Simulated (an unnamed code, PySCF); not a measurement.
Si(Br)(OH)3 (BrH₃O₃Si), SMILES O[Si](O)(O)Br. Atoms are numbered in the order given.

```xyz
8

O      0.1981    -1.9881    -0.5618
Si    -0.5201    -0.6636     0.0783
O     -0.8328    -0.9165     1.6652
O     -1.9165    -0.3530    -0.7177
Br     0.8511     1.0895    -0.1304
H      0.4988    -1.9306    -1.4735
H     -0.0790    -1.0325     2.2510
H     -2.3921     0.4481    -0.4793
```
Charge 0, spin multiplicity 1.

Geometry: PBE0-D3(BJ)/def2-SVP. The values are those of a single conformer.

Two levels are set side by side: PBE-D3(BJ)/def2-SVP (unnamed code) and PBE0-D3(BJ)/def2-SVP (unnamed code). Each level has its own optimised geometry; the coordinates shown are those of the second. Frequencies come from the Hessian of PySCF at each geometry. Differences are taken from unrounded values.

```
quantity                            PBE0-D3(BJ)  PBE-D3(BJ)  PBE-D3(BJ) minus PBE0-D3(BJ)
----------------------------------  -----------  ----------  ----------------------------
mean bond length (Å)                      1.433       1.449                         0.016
bond O1–Si2 (Å)                           1.637       1.655                         0.018
bond Si2–O3 (Å)                           1.637       1.655                         0.018
bond Si2–O4 (Å)                           1.637       1.655                         0.018
bond Si2–Br5 (Å)                          2.235       2.257                         0.021
bond O1–H6 (Å)                            0.962       0.973                         0.011
bond O3–H7 (Å)                            0.962       0.973                         0.011
bond O4–H8 (Å)                            0.962       0.973                         0.011
highest harmonic wavenumber (cm⁻¹)         3940        3770                          -171
mean harmonic wavenumber (cm⁻¹)            1081        1040                           -41
zero-point energy (kcal/mol)              27.81       26.76                         -1.04
```

GGA bonds tend to be longer and softer than those of functionals with exact exchange. Differences between two approximate levels are no errors against the true value.
